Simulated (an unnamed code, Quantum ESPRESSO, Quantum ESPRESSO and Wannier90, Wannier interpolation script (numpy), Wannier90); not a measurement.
# free-standing square Cr monolayer, spacing 2.714 A: anomalous Hall and Nernst conductivities from Wannier functions

Wanted: a Wannier model of free-standing square Cr monolayer, spacing 2.714 A with spin–orbit coupling, checked against the run, and its Hall response.

Main program and level: Quantum ESPRESSO and Wannier90; PBE, plane waves, spinors with spin–orbit coupling; Wannier interpolation.

## Step 1: The structure

The cell holds 1 atom: 1 Cr. Cell: a = 2.714 Å, b = 2.714 Å, c = 14.000 Å, α = 90.0°, β = 90.0°, γ = 90.0°. model lattice. Vacuum lies along c.

 

## Step 2: The state with spin–orbit coupling

Without spin–orbit coupling the anomalous Hall conductivity of a collinear magnet vanishes, so the run uses two-component states. It also sets the energy scale for the windows of the Wannier step. With the coupling on, the direction of the moments lowers the symmetry and decides which components may be finite.

Starting order: parallel moments, majority spin along (0.00, 0.00, 1.00).

Contents of scf.in:

```
&control
  calculation = 'scf', prefix = 'w', outdir = './tmp', pseudo_dir = './pseudo'
/
&system
  ibrav = 0, nat = 1, ntyp = 1
  ecutwfc = 80
  occupations = 'smearing', smearing = 'fd', degauss = 0.003675
  nbnd = 29
  noncolin = .true., lspinorb = .true.
  starting_magnetization(1) = 0.268, angle1(1) = 0.0000, angle2(1) = 0.0000
/
&electrons
  conv_thr = 1e-09, mixing_beta = 0.4, mixing_mode = 'plain', electron_maxstep = 100
/
CELL_PARAMETERS angstrom
 2.71400000 0.00000000 0.00000000
 0.00000000 2.71400000 0.00000000
 0.00000000 0.00000000 14.00000000
ATOMIC_SPECIES
 Cr 1.0 Cr.upf
ATOMIC_POSITIONS crystal
 Cr 0.00000000 0.00000000 0.50000000
K_POINTS automatic
 8 8 1 0 0 0
```

Command:

```console
> OMP_NUM_THREADS=1 mpirun -n 2 pw.x -nk 2 -in scf.in > scf.out
```

The log of the run:

```text
[excerpt: banner, timings and solver notes left out]
Program PWSCF v.7.5 starts
     bravais-lattice index     =            0
     lattice parameter (alat)  =       5.1287  a.u.
     unit-cell volume          =     695.8960 (a.u.)^3
     number of atoms/cell      =            1
     number of atomic types    =            1
     number of electrons       =        14.00
     number of Kohn-Sham states=           29
     kinetic-energy cutoff     =      80.0000  Ry
     charge density cutoff     =     320.0000  Ry
     scf convergence threshold =      1.0E-09
     mixing beta               =       0.4000
     number of iterations used =            8  plain     mixing
     Exchange-correlation= PBE
                           (   1   4   3   4   0   0   0)
     Noncollinear calculation with spin-orbit
     celldm(1)=   5.128717  celldm(2)=   0.000000  celldm(3)=   0.000000
     celldm(4)=   0.000000  celldm(5)=   0.000000  celldm(6)=   0.000000
     crystal axes: (cart. coord. in units of alat)
               a(1) = (   1.000000   0.000000   0.000000 )
               a(2) = (   0.000000   1.000000   0.000000 )
               a(3) = (   0.000000   0.000000   5.158438 )
     reciprocal axes: (cart. coord. in units 2 pi/alat)
               b(1) = (  1.000000  0.000000  0.000000 )
               b(2) = (  0.000000  1.000000  0.000000 )
               b(3) = (  0.000000  0.000000  0.193857 )
     PseudoPot. # 1 for Cr read from file:
     ./pseudo/Cr.upf
     Pseudo is Norm-conserving + core correction, Zval = 14.0
     Generated using ONCVPSP code by D. R. Hamann
     atomic species   valence    mass     pseudopotential
     Cr               14.00     1.00000     Cr( 1.00)
     16 Sym. Ops., with inversion, found
   Cartesian axes
     site n.     atom                  positions (alat units)
         1        Cr     tau(   1) = (   0.0000000   0.0000000   2.5792189  )
     number of k points=    15  Fermi-Dirac smearing, width (Ry)=  0.0037
                       cart. coord. in units 2pi/alat
        k(    1) = (   0.0000000   0.0000000   0.0000000), wk =   0.0156250
        k(    2) = (   0.0000000   0.1250000   0.0000000), wk =   0.0625000
        k(    3) = (   0.0000000   0.2500000   0.0000000), wk =   0.0625000
        k(    4) = (   0.0000000   0.3750000   0.0000000), wk =   0.0625000
        k(    5) = (   0.0000000  -0.5000000   0.0000000), wk =   0.0312500
        k(    6) = (   0.1250000   0.1250000   0.0000000), wk =   0.0625000
        k(    7) = (   0.1250000   0.2500000   0.0000000), wk =   0.1250000
        k(    8) = (   0.1250000   0.3750000   0.0000000), wk =   0.1250000
[... cut ...]
          k = 0.2500-0.5000 0.0000 (  8404 PWs)   bands (ev):
   -73.5698 -69.6608 -45.5030 -45.0582 -44.7666 -41.6157 -40.9879 -40.6077
    -3.2526  -3.0543  -2.3091  -2.1134  -1.7139  -1.1347   0.3805   0.8700
     1.5560   1.6750   2.0241   2.7897   3.3574   5.2922   5.5107   6.9092
     7.0239   7.8813   8.3815   8.5752   8.7145
          k = 0.3750 0.3750 0.0000 (  8392 PWs)   bands (ev):
   -73.5639 -69.6544 -45.5182 -45.0536 -44.7961 -41.6296 -41.0222 -40.6022
    -3.6593  -2.7691  -2.5649  -1.7264  -1.5648  -1.2530   0.7510   0.9782
     1.1629   2.1374   2.3098   2.9270   5.3128   5.4185   6.9021   7.3681
     7.8139   8.2129   8.6488   9.1390   9.4136
          k = 0.3750-0.5000 0.0000 (  8418 PWs)   bands (ev):
   -73.5597 -69.6498 -45.5342 -45.0503 -44.8119 -41.6469 -41.0392 -40.5982
    -3.8144  -2.8449  -2.5793  -1.6721  -1.6540  -0.8906   0.7562   1.1236
     2.2743   2.6257   3.0226   3.3434   4.7207   5.5988   7.0260   8.1306
     8.7557   8.9402   9.3354   9.5161  10.1850
          k =-0.5000-0.5000 0.0000 (  8388 PWs)   bands (ev):
   -73.5555 -69.6452 -45.5488 -45.0470 -44.8287 -41.6625 -41.0575 -40.5942
    -4.0111  -2.7698  -2.7387  -1.8635  -1.5735  -0.2766   0.9103   0.9377
     2.3814   3.7315   3.8166   3.9180   5.4903   5.5905   8.1086   8.5152
     8.5284   9.4804   9.7180   9.8564  10.4272
     the Fermi energy is    -1.2255 ev
!    total energy              =    -177.79375280 Ry
     estimated scf accuracy    <          6.5E-10 Ry
     smearing contrib. (-TS)   =      -0.00105155 Ry
     internal energy E=F+TS    =    -177.79270125 Ry
     The total energy is F=E-TS. E is the sum of the following terms:
     one-electron contribution =    -413.71279495 Ry
     hartree contribution      =     205.00601536 Ry
     xc contribution           =     -26.47281807 Ry
     ewald contribution        =      57.38689640 Ry
     total magnetization       =     0.00     0.00     4.30 Bohr mag/cell
     absolute magnetization    =     4.31 Bohr mag/cell
     convergence has been achieved in  12 iterations
     XML data file, charge density, pseudopotentials, collected wavefunctions
     Called by init_run:
     Called by electrons:
     Called by c_bands:
     Called by *egterg:
     Called by h_psi:
                                        0.00s GPU  (     396 calls)
     General routines
     Parallel routines
=------------------------------------------------------------------------------=
   JOB DONE.
=------------------------------------------------------------------------------=
=------------------------------------------------------------------------------=
   JOB DONE.
=------------------------------------------------------------------------------=
```

Elapsed: 54 s, on 2 MPI ranks of Intel Xeon 6975P-C (Granite Rapids), shared host.

This step gave:

```
Fermi energy           : -1.226 eV
magnetization          : 0, 0, 4.3 μB
absolute magnetization : 4.31 μB
```

Spin moment in the sphere by atom:

```tsv
atom	x (μB)	y (μB)	z (μB)	size
Cr1	0.00	0.00	3.71	3.71
```

The run ends ferromagnetic, in the typed pattern.

## Step 3: States along a path

A path that lies mostly off the mesh serves as the test of the interpolation.

Contents of bands.in:

```
&control
  calculation = 'bands', prefix = 'w', outdir = './tmp', pseudo_dir = './pseudo', verbosity = 'low'
/
&system
  ibrav = 0, nat = 1, ntyp = 1
  ecutwfc = 80
  occupations = 'smearing', smearing = 'fd', degauss = 0.003675
  nbnd = 29
  noncolin = .true., lspinorb = .true.
  starting_magnetization(1) = 0.268, angle1(1) = 0.0000, angle2(1) = 0.0000
/
&electrons
  conv_thr = 1e-09, mixing_beta = 0.4, mixing_mode = 'plain', electron_maxstep = 100, diago_full_acc = .true.
/
CELL_PARAMETERS angstrom
 2.71400000 0.00000000 0.00000000
 0.00000000 2.71400000 0.00000000
 0.00000000 0.00000000 14.00000000
ATOMIC_SPECIES
 Cr 1.0 Cr.upf
ATOMIC_POSITIONS crystal
 Cr 0.00000000 0.00000000 0.50000000
K_POINTS crystal_b
4
 0.00000000 0.00000000 0.00000000 10
 0.00000000 0.50000000 0.00000000 10
 0.50000000 0.50000000 0.00000000 10
 0.00000000 0.00000000 0.00000000 10
```

Command:

```console
> OMP_NUM_THREADS=1 mpirun -n 2 pw.x -nk 2 -in bands.in > bands.out
```

The log of the run:

```text
[excerpt: banner, timings and solver notes left out]
[banner, memory and clock lines left out]
     bravais-lattice index     =            0
     lattice parameter (alat)  =       5.1287  a.u.
     unit-cell volume          =     695.8960 (a.u.)^3
     number of atoms/cell      =            1
     number of atomic types    =            1
     number of electrons       =        14.00
     number of Kohn-Sham states=           29
     kinetic-energy cutoff     =      80.0000  Ry
     charge density cutoff     =     320.0000  Ry
     Exchange-correlation= PBE
[...]
-0.4528   0.0341   0.4190   2.3854   2.5647   2.6012   2.6599   2.8200
     3.4059   3.8727   4.0396   4.6003   6.9322
          k = 0.0000 0.0000 0.0000 (  8411 PWs)   bands (ev):
   -73.6132 -69.7083 -45.3308 -45.0933 -44.5959 -41.4252 -40.8027 -40.6496
    -6.0401  -4.6696  -3.9379  -2.8031  -1.4357  -1.3976  -1.2006  -0.7211
    -0.5042   0.0022   0.3593   2.2887   2.6331   2.6340   2.6707   2.7256
     3.2940   3.7237   3.9458   4.5147   6.8204
     XML data file, pseudopotentials, collected wavefunctions
                                        0.00s GPU  (     693 calls)
                                        0.00s GPU  (     693 calls)
```

Run time: 93 s. Hardware: 2 MPI ranks; 2 min of CPU time.

## Step 4: Non-self-consistent run

This interface needs every point of a uniform mesh, without symmetry, and many empty states for the outer window.

Contents of nscf.in:

```
&control
  calculation = 'nscf', prefix = 'w', outdir = './tmp', pseudo_dir = './pseudo', verbosity = 'low'
/
&system
  ibrav = 0, nat = 1, ntyp = 1
  ecutwfc = 80
  occupations = 'smearing', smearing = 'fd', degauss = 0.003675
  nbnd = 89
  noncolin = .true., lspinorb = .true.
  starting_magnetization(1) = 0.268, angle1(1) = 0.0000, angle2(1) = 0.0000
  nosym = .true., noinv = .true.
/
&electrons
  conv_thr = 1e-09, mixing_beta = 0.4, mixing_mode = 'plain', electron_maxstep = 100, diago_full_acc = .true.
/
CELL_PARAMETERS angstrom
 2.71400000 0.00000000 0.00000000
 0.00000000 2.71400000 0.00000000
 0.00000000 0.00000000 14.00000000
ATOMIC_SPECIES
 Cr 1.0 Cr.upf
ATOMIC_POSITIONS crystal
 Cr 0.00000000 0.00000000 0.50000000
K_POINTS crystal
25
 0.0000000000 0.0000000000 0.0000000000 0.04000000
 0.0000000000 0.2000000000 0.0000000000 0.04000000
 0.0000000000 0.4000000000 0.0000000000 0.04000000
 ... (the rest of the uniform mesh)
```

Command:

```console
> OMP_NUM_THREADS=1 mpirun -n 2 pw.x -nk 2 -in nscf.in > nscf.out
```

The log of the run:

```text
[excerpt: banner, timings and solver notes left out]
[banner, memory and clock lines left out]
     bravais-lattice index     =            0
     lattice parameter (alat)  =       5.1287  a.u.
     unit-cell volume          =     695.8960 (a.u.)^3
     number of atoms/cell      =            1
     number of atomic types    =            1
     number of electrons       =        14.00
     number of Kohn-Sham states=           89
     kinetic-energy cutoff     =      80.0000  Ry
     charge density cutoff     =     320.0000  Ry
[...]
20.3719  20.4450  20.6971  20.7537  20.9037  20.9076  20.9588  21.0343
    21.2740  21.3019  21.3671  21.9134  22.4085  23.8059  24.0665  24.4411
    25.6002  25.6181  25.6595  25.7130  26.2199  26.2222  26.3263  26.3467
    26.8587  26.9421  27.4880  28.0620  28.3030  28.3076  28.4121  28.8862
    28.9659
     the Fermi energy is    -1.2202 ev
     (compare with:    -1.2255 eV, computed in scf)
     XML data file, pseudopotentials, collected wavefunctions
                                        0.00s GPU  (     745 calls)
                                        0.00s GPU  (     745 calls)
```

The job ended after 5.5 min (2 MPI ranks; 6.8 min of CPU time).

## Step 5: The interface to Wannier90

Overlaps between neighbouring points give spreads and the position operator; the spin matrices serve the spin current.

Contents of pw2wan.in:

```
&inputpp
  outdir = './tmp', prefix = 'w', seedname = 'w'
  write_mmn = .true., write_amn = .true., write_spn = .true., spn_formatted = .true.
/
```

Command:

```console
> OMP_NUM_THREADS=1 mpirun -n 2 pw2wannier90.x -in pw2wan.in > pw2wannier90.out
```

The log of the run:

```text
[excerpt: banner, timings and solver notes left out]
[banner, memory and clock lines left out]
     Reading nscf_save data
     ./tmp/w.save/
     IMPORTANT: XC functional enforced from input :
     Exchange-correlation= PBE
                           (   1   4   3   4   0   0   0)
     Any further DFT definition will be discarded
     Please, verify this is what you really want
     Reading collected, re-writing distributed wavefunctions
      Spin CASE ( non-collinear )
  Wannier mode is: standalone
  -----------------
  *** Reading nnkp
  -----------------
[...]
0.000000    0.000000    2.579219  1  1  1    1.000000
[... cut ...]
  *** Compute  A projections
  Number of local k points =       25
  AMN calculated
  ---------------
  *** Compute  M
  ---------------
  Number of local k points =       25
  MMN calculated
  ------------------
  *** Compute  Spin
  ------------------
  Number of local k points =       25
  SPIN calculated
  *** Orbital terms are not computed
  *** SHC terms are not computed
  ----------------
  *** Write bands
  ----------------
  *** Plot info is not printed
  *** Parity info is not printed
  ------------
  *** Stop pp
  ------------
     Internal routines:
     Internal routines:
```

Elapsed: 27 s, on 2 MPI ranks.

## Step 6: Wannier90

The subspace is chosen for smoothness across the zone with the frozen states kept; with no localisation steps the functions are the projections of the trial orbitals on that subspace.

Contents of w.win:

```
num_wann = 18
num_bands = 81
exclude_bands = 1-8
dis_win_max = 25.91
dis_froz_max = 1.77
dis_num_iter = 100
dis_conv_tol = 1e-7
dis_mix_ratio = 0.8
num_iter = 0
conv_tol = 1e-6
conv_window = 4
num_print_cycles = 50
guiding_centres = true
spinors = true
spn_formatted = true
write_u_matrices = true
begin projections
f=0.000000,0.000000,0.500000:s;p;d
end projections
begin unit_cell_cart
ang
 2.71400000 0.00000000 0.00000000
 0.00000000 2.71400000 0.00000000
 0.00000000 0.00000000 14.00000000
end unit_cell_cart
begin atoms_frac
Cr 0.00000000 0.00000000 0.50000000
end atoms_frac
mp_grid = 5 5 1
begin kpoints
 0.0000000000 0.0000000000 0.0000000000
 0.0000000000 0.2000000000 0.0000000000
 0.0000000000 0.4000000000 0.0000000000
 ... (the rest of the uniform mesh)
end kpoints
```

Command:

```console
> OMP_NUM_THREADS=1 mpirun -n 2 wannier90.x w > wannier90.out
```

The log of the run:

```text
[excerpt: banners, tables of k-points and intermediate centres left out]
                                    SYSTEM
                                    ------
                              Lattice Vectors (Ang)
                    a_1     2.714000   0.000000   0.000000
                    a_2     0.000000   2.714000   0.000000
                    a_3     0.000000   0.000000  14.000000
                   Unit Cell Volume:     103.12114  (Ang^3)
                        Reciprocal-Space Vectors (Ang^-1)
                    b_1     2.315101   0.000000   0.000000
                    b_2     0.000000   2.315101   0.000000
                    b_3     0.000000   0.000000   0.448799
 *----------------------------------------------------------------------------*
 |   Site       Fractional Coordinate          Cartesian Coordinate (Ang)     |
 +----------------------------------------------------------------------------+
 | cr   1   0.00000   0.00000   0.50000   |    0.00000   0.00000   7.00000    |
 *----------------------------------------------------------------------------*
                                ------------
                                K-POINT GRID
                                ------------
             Grid size =  5 x  5 x  1      Total points =   25
 *---------------------------------- MAIN ------------------------------------*
 |  Number of Wannier Functions               :                18             |
 |  Number of Objective Wannier Functions     :                18             |
 |  Number of input Bloch states              :                81             |
 |  Output verbosity (1=low, 5=high)          :                 1             |
[... cut ...]
 |  Iter     Omega_I(i-1)      Omega_I(i)      Delta (frac.)    Time   |<-- DIS
 +---------------------------------------------------------------------+<-- DIS
[... further iterations ...]
             <<<      Delta < 1.000E-07  over  3 iterations     >>>
             <<< Disentanglement convergence criteria satisfied >>>
        Final Omega_I    17.65198629 (Ang^2)
 +----------------------------------------------------------------------------+
 Writing checkpoint file w.chk... done
 *------------------------------- WANNIERISE ---------------------------------*
[... further iterations ...]
 | Iter  Delta Spread     RMS Gradient      Spread (Ang^2)  |<-- CONV
 +--------------------------------------------------------------------+<-- CONV
 Initial State
      0     0.287E+02     0.0000000000       28.7499658314  <-- CONV
 Final State
  WF centre and spread    1  (  0.000000, -0.000000,  7.000000 )     2.18050438
  WF centre and spread    2  (  0.000000,  0.000000,  7.000000 )     2.27841131
  WF centre and spread    3  (  0.000000,  0.000000,  7.000000 )     3.22464710
  WF centre and spread    4  ( -0.000000, -0.000000,  7.000000 )     2.82504042
  WF centre and spread    5  (  0.000000, -0.000000,  7.000000 )     2.46643776
  WF centre and spread    6  (  0.000000, -0.000000,  7.000000 )     2.62726235
  WF centre and spread    7  (  0.000000, -0.000000,  7.000000 )     2.46643776
  WF centre and spread    8  ( -0.000000,  0.000000,  7.000000 )     2.62726235
  WF centre and spread    9  (  0.000000,  0.000000,  7.000000 )     0.72594766
  WF centre and spread   10  (  0.000000, -0.000000,  7.000000 )     1.12450064
  WF centre and spread   11  (  0.000000, -0.000000,  7.000000 )     0.71542121
  WF centre and spread   12  ( -0.000000, -0.000000,  7.000000 )     1.01781145
  WF centre and spread   13  (  0.000000,  0.000000,  7.000000 )     0.71542121
  WF centre and spread   14  ( -0.000000,  0.000000,  7.000000 )     1.01781145
  WF centre and spread   15  (  0.000000, -0.000000,  7.000000 )     0.61462016
  WF centre and spread   16  (  0.000000,  0.000000,  7.000000 )     0.63512863
  WF centre and spread   17  (  0.000000,  0.000000,  7.000000 )     0.67045172
  WF centre and spread   18  ( -0.000000, -0.000000,  7.000000 )     0.81684827
  Sum of centres and spreads (  0.000000,  0.000000,126.000000 )    28.74996583
         Spreads (Ang^2)       Omega I      =    17.651986290
        ================       Omega D      =     0.000036888
                               Omega OD     =    11.097942653
    Final Spread (Ang^2)       Omega Total  =    28.749965831
 Writing checkpoint file w.chk... done
 *---------------------------------------------------------------------------*
 |                               PLOTTING                                    |
 *---------------------------------------------------------------------------*
 All done: wannier90 exiting
```

Read from the output:

```
gauge-invariant spread : 17.65 Å²
diagonal spread        : 3.69e-5 Å²
off-diagonal spread    : 11.10 Å²
total spread           : 28.75 Å²
```

(Part 1 of 3 ends here.)

[Logs and program files are shortened in this print: banners, set-up blocks, solver, clock and traceback lines can be left out without a mark of their own.]

[Logs are printed without paths, hosts, clocks, repeated set-up lines and the standing remarks that a program may print on its own settings, such as how far it seeks lower states.]

[Hosts, paths, dates, database ids (printed as entryN), source tags and the programs' standing remarks are cut or masked in the printed files.]

[Where a cell is said to come from a database of computed structures, the database is the Materials Project.]

[Lattice constants of own cells that a recipe calls measured were typed without a cited source.]
